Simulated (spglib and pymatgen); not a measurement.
Sr2CuH6 structure problem

```cif
data_H24Cu4Sr8
_chemical_formula_sum 'Sr8 Cu4 H24'
_space_group_name_H-M_alt 'Cmce'
_space_group_IT_number 64
_space_group_name_Hall '-C 2ac 2'
_cell_length_a 13.57684
_cell_length_b 5.45577
_cell_length_c 5.46325
_cell_angle_alpha 90.000
_cell_angle_beta 90.000
_cell_angle_gamma 90.000
loop_
_space_group_symop_operation_xyz
  'x, y, z'
  '-x, -y, -z'
  '-x+1/2, -y, z+1/2'
  'x+1/2, y, -z+1/2'
  'x, -y, -z'
  '-x, y, z'
  '-x+1/2, y, -z+1/2'
  'x+1/2, -y, z+1/2'
  'x+1/2, y+1/2, z'
  '-x+1/2, -y+1/2, -z'
  '-x, -y+1/2, z+1/2'
  'x, y+1/2, -z+1/2'
  'x+1/2, -y+1/2, -z'
  '-x+1/2, y+1/2, z'
  '-x, y+1/2, -z+1/2'
  'x, -y+1/2, z+1/2'
loop_
_atom_site_label
_atom_site_type_symbol
_atom_site_symmetry_multiplicity
_atom_site_Wyckoff_symbol
_atom_site_fract_x
_atom_site_fract_y
_atom_site_fract_z
_atom_site_occupancy
Sr1 Sr 8 d 0.35504 0.00000 0.00000 1
Cu1 Cu 4 a 0.00000 0.00000 0.00000 1
H1 H 8 e 0.25000 0.25007 0.25000 1
H2 H 8 d 0.11626 0.00000 0.00000 1
H3 H 8 f 0.00000 0.26232 0.26204 1
```

### Question
List the strongest reflections for Ag Kα radiation (λ = 0.560885 Å).

### Answer
Simulated powder pattern, Ag Kα, λ = 0.560885 Å (kinematic, ideal powder, no thermal factors, no anomalous dispersion; the 30 strongest lines at most, above 1 %, up to 2θ = 30°):

| 2θ (°) | I/Imax (%) | hkl |
|---|---|---|
| 8.66 | 4.2 | (111) |
| 9.48 | 4.5 | (400) |
| 10.96 | 100 | (311) |
| 11.79 | 23 | (002) |
| 11.80 | 23 | (020) |
| 14.24 | 8.6 | (600) |
| 14.51 | 8.2 | (511) |
| 15.15 | 3.7 | (402) |
| 15.16 | 3.7 | (420) |
| 16.71 | 20 | (022) |
| 18.52 | 8.2 | (602) |
| 18.53 | 8.2 | (620) |
| 18.62 | 5.2 | (711) |
| 19.02 | 3.1 | (800) |
| 19.24 | 3.0 | (422) |
| 20.01 | 19 | (313) |
| 20.03 | 19 | (331) |
| 22.02 | 9.7 | (622) |
| 22.19 | 2.3 | (513) |
| 22.21 | 2.3 | (531) |
| 22.44 | 3.3 | (802) |
| 22.44 | 3.3 | (820) |
| 23.03 | 3.9 | (911) |
| 23.70 | 3.4 | (004) |
| 23.73 | 3.4 | (040) |
| 25.42 | 4.8 | (822) |
| 26.19 | 8.3 | (333) |
| 26.55 | 4.5 | (024) |
| 26.57 | 4.5 | (042) |
| 27.60 | 6.1 | (11 1 1) |

Structure: Materials Project mp-1147709, relaxed with DFT. By spglib and pymatgen, symprec 0.01 Å.
